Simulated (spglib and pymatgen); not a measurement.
**LaNd3 in I4/mmm**

Space group I4/mmm (No. 139); a = b = 5.2595 Å, c = 10.4247 Å, α = β = γ = 90.00°

| atom | site | symmetry | x | y | z |
|---|---|---|---|---|---|
| La | 2a | 4/mmm | 0.0000 | 0.0000 | 0.0000 |
| Nd | 4d | -4m2 | 0.0000 | 0.5000 | 0.2500 |
| Nd | 2b | 4/mmm | 0.0000 | 0.0000 | 0.5000 |

In the conventional cell, repeated periodically, the Nd atom at (0.0000, 0.0000, 0.5000) of the first cell is removed; no atom relaxes.

Q: Give the symmetry of the changed crystal and its independent sites.

A: Tetragonal, point group 4/mmm (order 16, from 16), Pearson symbol tP7. Sites in one of the equivalent settings:

Space group P4/mmm (No. 123); a = b = 5.2595 Å, c = 10.4247 Å, α = β = γ = 90.00°

```
atom  site  symmetry       x       y       z
----  ----  --------  ------  ------  ------
La      1a     4/mmm  0.0000  0.0000  0.0000
Nd      4i      2mm.  0.0000  0.5000  0.2500
Nd      1c     4/mmm  0.5000  0.5000  0.0000
La      1d     4/mmm  0.5000  0.5000  0.5000
```

The structure is the DFT-relaxed one (GGA, GGA+U or r2SCAN) of Materials Project entry mp-1185124. (spglib and pymatgen; tolerance 0.01 Å.)
